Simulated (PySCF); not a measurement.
Mg(Et)(GeH3) (C₂H₈GeMg), SMILES [CH2](C)[Mg][GeH3]. Atoms are numbered in the order given.

```xyz
12

Mg     0.5036    -0.5671    -0.2520
C      1.6887    -1.8919    -1.3940
C      1.5865    -1.7472    -2.9226
H      1.4261    -2.9260    -1.0992
H      2.7422    -1.7675    -1.0776
H      1.8859    -0.7415    -3.2663
H      0.5577    -1.9110    -3.2883
H      2.2290    -2.4667    -3.4638
Ge    -0.9562     1.0645     1.1456
H     -1.0009     0.7334     2.6641
H     -0.4885     2.5460     1.0840
H     -2.4490     1.1091     0.7132
```
Charge 0, spin multiplicity 1.

Geometry: B3LYP-D3(BJ)/def2-SVP. The structure was generated by enumeration; whether it is a known compound was not checked. The values are those of a single conformer.

Two levels are set side by side: PBE/pcSseg-1 (PySCF) and B3LYP/pcSseg-1 (PySCF). GIAO shifts against GeH4 (⁷³Ge), TMS (¹H), TMS (¹³C) at the same level; non-relativistic, no solvent, atoms listed together averaged. Differences are taken from unrounded values.

```csv
quantity,B3LYP
δ(¹³C) of C2 (ppm),6.3
δ(¹³C) of C3 (ppm),17.1
"δ(¹H) of H4, H5 (ppm)",0.36
δ(⁷³Ge) of Ge9 (ppm),-132.5
"δ(¹H) of H10, H11, H12 (ppm)",3.10
```

What does PBE give, and how far is it from B3LYP? (The exact figures need the calculation; the answer reports its results.)


| quantity | PBE | PBE minus B3LYP |
|---|---|---|
| δ(¹³C) of C2 (ppm) | 7.8 | 1.5 |
| δ(¹³C) of C3 (ppm) | 17.0 | -0.2 |
| δ(¹H) of H4, H5 (ppm) | 0.50 | 0.14 |
| δ(⁷³Ge) of Ge9 (ppm) | -144.8 | -12.3 |
| δ(¹H) of H10, H11, H12 (ppm) | 3.17 | 0.07 |

Rough cost on one machine, each run with all the roots and properties that it gave: B3LYP against PBE within a factor of 2.
